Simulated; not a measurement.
Space group P6₃/mmc (No. 194); a = b = 3.575 Å, c = 14.231 Å, α = β = 90.00°, γ = 120.00°

| atom | site | symmetry | x | y | z |
|---|---|---|---|---|---|
| Zr | 2c | -6m2 | 0.3333 | 0.6667 | 0.2500 |
| S | 4f | 3m. | 0.6667 | 0.3333 | 0.1396 |

Problem. List all atoms of the conventional cell.

Solution. 6 atoms, in fractional coordinates:

| atom | x | y | z |
|---|---|---|---|
| Zr | 0.3333 | 0.6667 | 0.2500 |
| Zr | 0.6667 | 0.3333 | 0.7500 |
| S | 0.3333 | 0.6667 | 0.6396 |
| S | 0.3333 | 0.6667 | 0.8604 |
| S | 0.6667 | 0.3333 | 0.1396 |
| S | 0.6667 | 0.3333 | 0.3604 |

Relaxed structure: PBE, not spin-polarised, no dispersion term. These elements were put into this structure type; it need not be a real phase. Analysis: spglib and pymatgen, 0.01 Å.
